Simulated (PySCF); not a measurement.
Gas-phase reaction: 3 SO₂ + O₃ ⇌ 3 SO₃

Energies from PySCF, thermal terms from the rigid-rotor harmonic-oscillator model, ideal gas at 1 bar. 'Table' is the NASA 1993 thermochemical table (part measured, part estimated). After a fit of one offset per element over all species, the range-separated, M06-2X, PBE0/def2-QZVP and CCSD(T)/def2-TZVPP enthalpies, where run, lie to one side of the table for O₃ (+19 kJ/mol): a fault of the table's entry, another state or a shared error of the levels is possible; this was not checked at source. † marks an energy on the PBE0/def2-TZVP geometry and frequencies. MP2 freezes the core. All species are closed-shell singlets. MP2 isn't extrapolated to the basis-set limit. Strong static correlation: O₃.

r2SCAN/def2-TZVP† gives ΔH°(298 K) = -498.9 kJ.

Task: What does MP2/def2-TZVPP† give, and where does the table lie?

Result: MP2/def2-TZVPP†: -463.4 kJ. Table: -438.6 kJ.
